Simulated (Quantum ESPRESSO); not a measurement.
RbBiF$_{6}$, space group R-3 (No. 148):

```yaml
crystal:
  lattice:
    - [3.84073, 2.21744, 2.58861]
    - [-3.84073, 2.21744, 2.58861]
    - [0.00000, -4.43489, 2.58861]
  atoms:
    - { symbol: Rb, position: [0.50000, 0.50000, 0.50000] }
    - { symbol: Bi, position: [0.00000, 0.00000, 0.00000] }
    - { symbol: F, position: [0.20823, 0.92507, 0.33685] }
    - { symbol: F, position: [0.79177, 0.07493, 0.66315] }
    - { symbol: F, position: [0.33685, 0.20823, 0.92507] }
    - { symbol: F, position: [0.66315, 0.79177, 0.07493] }
    - { symbol: F, position: [0.92507, 0.33685, 0.20823] }
    - { symbol: F, position: [0.07493, 0.66315, 0.79177] }
```
The geometry is a computed Materials Project entry, not a measured one. It is RbBiF6 in R-3; whether this form has been observed was not checked. Stability against distortions was not tested.

```tsv
site	Wyckoff letter	site symmetry
Rb	b	-3
Bi	a	-3
F	f	1
```

Cores are frozen. Against all-electron runs on small test molecules, this scheme's |Vzz| missed by −6 to +4 % (−29 % in KF) on F. Rb, Bi had no test against all-electron runs. Spin–orbit coupling is left out, a limit on Bi.

### Question
Where does symmetry force the field gradient to vanish or to be axial, and what does PBE PAW (JTH datasets; density from pw.x of a modified build of Quantum ESPRESSO, gradients reconstructed from it by a script) give?

### Answer
| site | by symmetry | Vzz (a.u.) | η_Q |
|---|---|---|---|
| Rb | axial, η = 0 (an axis of order 3 or more) | 0.315 | 0.00 |
| Bi | axial, η = 0 (an axis of order 3 or more) | -0.656 | 0.00 |
| F | η is free | 1.901 | 0.07 |
